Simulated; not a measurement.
# Is YSiSn in the AlB2 type a stable metal?, part 3 of 3

Question: is the lattice of YSiSn in the AlB2 type stable, and if so, what are its coupling constant and resistivity?

DFT PBE, scalar-relativistic, plane waves, PAW; PAW set soft_1.

So far, lowest on path (cm⁻¹): step 6 (phonons: q 3×3×2, k 6×6×6) -94.6. The relaxed cell has a = 4.594, c = 3.916 Å (conventional setting).

The structure was built from a prototype and need not be the compound's stable phase.

## (7) Phonons: Fermi–Dirac smearing of 0.3 eV

The phonons are repeated on the same meshes with a wide Fermi–Dirac smearing, to see whether the soft mode comes from sharp features of the Fermi surface.

input.yaml reads:

```yaml
crystal:
  lattice:
    - [4.5941556284, 0.0, 0.0]
    - [-2.2970778142, 3.9786554831, 0.0]
    - [0.0, 0.0, 3.9155362278]
  atoms:
    - { symbol: "Y", position: [0.0, 0.0, 0.0] }
    - { symbol: Si, position: [0.3333333333, 0.6666666667, 0.5] }
    - { symbol: Sn, position: [0.6666666667, 0.3333333333, 0.5] }
kpoints:
  mp_grid: { grid: [6, 6, 6] }
hamiltonian:
  xc: pbe
  pseudopotentials: { kind: paw, paw: { folder: soft_1 } }
scf:
  occupations: { method: fermi_dirac, width: 0.3 }
output:
  eigenvalues: true
phonons:
  method: dfpt
  qmesh: [3, 3, 2]
  temperatures: { t_max: 1000, t_step: 50 }
  qpath:
    path:
      - [[0.0, 0.0, 0.0], [0.5, 0.0, 0.0], [0.33333333, 0.33333333, 0.0], [0.0, 0.0, 0.0], [0.0, 0.0, 0.5], [0.5, 0.0, 0.5], [0.33333333, 0.33333333, 0.5], [0.0, 0.0, 0.5]]
      - [[0.5, 0.0, 0.5], [0.5, 0.0, 0.0]]
      - [[0.33333333, 0.33333333, 0.5], [0.33333333, 0.33333333, 0.0]]
    npoints: 10
```

Started as:

```
dft run input.yaml --threads 4 --pin off --max-ram 12288MiB --backend cpu --events-out ev --progress --plain --runs-dir out
```

Numbers of over 12 decimals in the logs are rounded to 6 here.

Output:

```text
band count auto-derived: 21 (N_el = 29.0; filled up to band 15; 19 by the electrons, moments and atoms)
[...]
Crystal: 3 atoms, lattice volume = 71.570 Å³
Basis set: ecut = 420 eV, 1411 PW (Γ), exchange–correlation on 64×64×54 points (8 copies of the dense FFT grid, shifted against one another)
Bands: 21, of which v1, the nominal top of the filled ones, is band 15 counted from 1 (14 counted from 0)
Symmetry: 12 space group operations
k-points: 28 of 216 (time reversal used)
[...]
SCF iter   1: F=—  HF=-10510.279052 eV  |F-HF|=—  |Δ(HF+E_count)|=         —  Δρ=2.89e-2  dr2=1.19e0  ethr=3.10e-3  ⟨swp⟩=5.7  Hψ=2908  notcnv=0
[...]
SCF iter  10: F=-10509.866416 eV  HF=-10509.866416 eV  |F-HF|=0.00e0  |Δ(HF+E_count)|=  2.73e-11  Δρ=8.02e-8  dr2=4.45e-12  ethr=1.00e-12  ⟨swp⟩=6.3  Hψ=2793  notcnv=0
SCF 1 converged in 10 iterations: F = -10509.866416 eV  dr2 = 4.45e-12
[...]
WARN: eigensolver did not converge in 9 slots of this pass, the one above among them; of largest residual over every band (k=8): 1 band(s) unlocked (lowest unlocked band 20, counted from 0; max residual 2.26e-3 eV among the unlocked bands, 2.26e-3 eV over every band); of lowest unlocked band (k=4): band 20
[...]
SCF converged after 10 iterations
Free energy (F): -10509.866416 eV
[...]
Internal energy: -10509.368535 eV  (E = F + TS)
E sigma→0 (E₀):  -10509.617475 eV
Entropy (-TS):   -0.497881 eV (-165.960 meV/atom)
Fermi energy:    10.846430 eV
[...]
--- Band table (eV; the first three rows and the last of 28) ---
  k-point 0: bands = [... 11 lower, 7.7829, 8.0657, 10.0409, 10.2252, 11.8212, 11.8212, 13.1278, 13.1278, ... 2 higher]
  k-point 1: bands = [... 11 lower, 7.9977, 8.1050, 8.3666, 10.9724, 10.9724, 11.4183, 13.7455, 13.7455, ... 2 higher]
  k-point 2: bands = [... 11 lower, 8.5644, 8.5644, 8.7965, 10.1535, 10.1535, 12.3048, 12.3048, 12.8667, ... 2 higher]
  k-point 27: bands = [... 11 lower, 6.7641, 7.9970, 8.1459, 11.8159, 12.3314, 12.3628, 14.0351, 14.0885, ... 2 higher]
[...]
ASR residual: 2.352e-3 → 0.000e0 eV/Å²; symmetrization residual: 4.620e-6 eV/Å²
  ASR residual per site (eV/Å²): 2.35e-3 1.66e-4 6.22e-5
  Γ frequencies (cm⁻¹): 0.00 0.00 0.00 25.50 108.44 108.44 155.07 254.02 254.02
--- Phonons (arbitrary-q DFPT): 6 irreducible q on the 3×3×2 mesh ---
[...]
interpolated dispersion: 93 rows × 9 modes
[...]
```

Wall time 3.2 min (4 threads of Arm Neoverse N1, shared host); peak memory 0.67 GiB.

Numbers from this step:

```
share of imaginary modes in the plain interpolation between solved wavevectors : 0.0922
highest frequency, solved or plainly interpolated                              : 259.9 cm⁻¹
```

Solved on the 3×3×2 mesh alone; all other wavevectors are interpolated. Phonon branches along the path, in cm⁻¹:

```csv
point,branch 1,branch 2,branch 3,branch 4,branch 5,branch 6,branch 7,branch 8,branch 9
Γ,0,0,0,26,108,108,155,254,254
halfway,-40,32,54,55,102,111,142,251,252
M,-45,45,76,91,92,117,119,247,250
halfway,-53,58,68,76,90,114,136,242,256
K,-61,56,72,76,88,108,146,240,260
halfway,-46,42,58,58,95,119,138,248,254
Γ,0,0,0,26,108,108,155,254,254
halfway,38,38,60,84,98,98,151,249,249
A,65,65,78,78,86,123,140,243,243
halfway,47,56,75,78,104,138,139,246,249
L,6,38,75,99,115,143,151,241,252
halfway,-35,-27,66,116,122,143,148,239,254
H,-54,-39,59,128,135,140,143,238,255
halfway,37,41,73,90,110,139,141,245,251
A,65,65,78,78,86,123,140,243,243
jump to L,6,38,75,99,115,143,151,241,252
halfway,-24,32,86,87,106,126,140,244,252
M,-45,45,76,91,92,117,119,247,250
jump to H,-54,-39,59,128,135,140,143,238,255
halfway,-59,15,54,112,119,125,142,239,258
K,-61,56,72,76,88,108,146,240,260
```

The phonon branches as a text plot (rows in cm⁻¹):

```
    253 |**********************     **************  *************
    240 |       *******        **************************  ******
    226 |
    213 |
    200 |
    186 |
    173 |
    159 |*                ***
    146 | ***     ***   **   ******  ***********  *****    ******
    133 |    *   *   ***           **      **  ***   ****  **
    119 |    *****   ***        ***    ****  **   ***  ********
    106 |****     ***   ****** *    *** **    ***    ****    ****
     93 |    ******** **      **  **  **       * ** *******    **
     79 |    *********        ***********      ************     *
     66 |    **  ******      **  ****    ******  ***            *
     52 |  **   ***** **     * **  ***          **       * ******
     39 | ** ***       ***  * *      ****      *    *  ** *
     26 |****           ******        *              **       *
     12 |**              ****          * *          *        *
     -1 |                               *
    -15 |**               *              *    *       *
    -28 |  *            **                *  **        *    *
    -41 |   *****      *                  ****          ****
    -55 |        ******                    **              ******
         Γ     M   K      Γ      A      L   H     A|L    M|H    K
```

Lowest modes at the softest wavevector of the mesh. Modes at q = (0.333, 0.333, 0.000), with each element's share of the kinetic energy (negative means imaginary):

```csv
mode,frequency (cm⁻¹),Y %,Si %,Sn %
1,-61.4,0,28,72
2,56.3,84,0,16
3,72.1,0,0,100
4,75.5,100,0,0
5,88.1,0,100,0
6,108.0,100,0,0
```

Displacements in mode 1 (-61.4 cm⁻¹), the largest set to 1, in the home cell (x, y, z of the real part, then of the imaginary part):
```
Y1   0.00  0.00  0.00  0.00  0.00  0.00
Si2 -0.26  0.97  0.00  0.97  0.26  0.00
Sn3 -0.76 -0.20  0.00  0.20 -0.76  0.00
```

Displacements in mode 3 (72.1 cm⁻¹), the largest set to 1, in the home cell:
```
Y1   0.00  0.00  0.00
Si2  0.00  0.00  0.00
Sn3  0.00  0.00 -1.00
```

Among the solved wavevectors the lowest mode, translations apart, is -61.4 cm⁻¹, imaginary.

Between step 6 and this run (occupations Fermi-Dirac and smearing width 0.3 eV) the value for the lowest on path moves from -94.6 cm⁻¹ to -61.4 cm⁻¹.

## (8) Results

| Property | Result |
| --- | --- |
| phonon run of the rows without a label of their own | PBE, q 3×3×2, k 6×6×6 |
| softest mode on the q mesh | -94.6 cm⁻¹ at q = (-0.333, -0.333, 0) |
| highest frequency, solved or plainly interpolated | 252 cm⁻¹ |

In words: The lattice is dynamically unstable at this level: a mode at q = (-0.333, -0.333, 0) is imaginary, 94.6i cm⁻¹, so no harmonic coupling constant or resistivity is defined for this structure. These meshes are coarse, and single modes of a metal can move by tens of cm⁻¹ with the k mesh. The coarser mesh found an imaginary mode at another wavevector, which this mesh lacks. The phonon runs are not spin-polarised. The structure was built by hand as an ordered model, and its stability against other phases was not tested.

[Logs are printed without paths, hosts, clocks, repeated set-up lines and the standing remarks that a program may print on its own settings, such as how far it seeks lower states.]

[Hosts, paths, dates, database ids (printed as entryN), source tags and the programs' standing remarks are cut or masked in the printed files.]
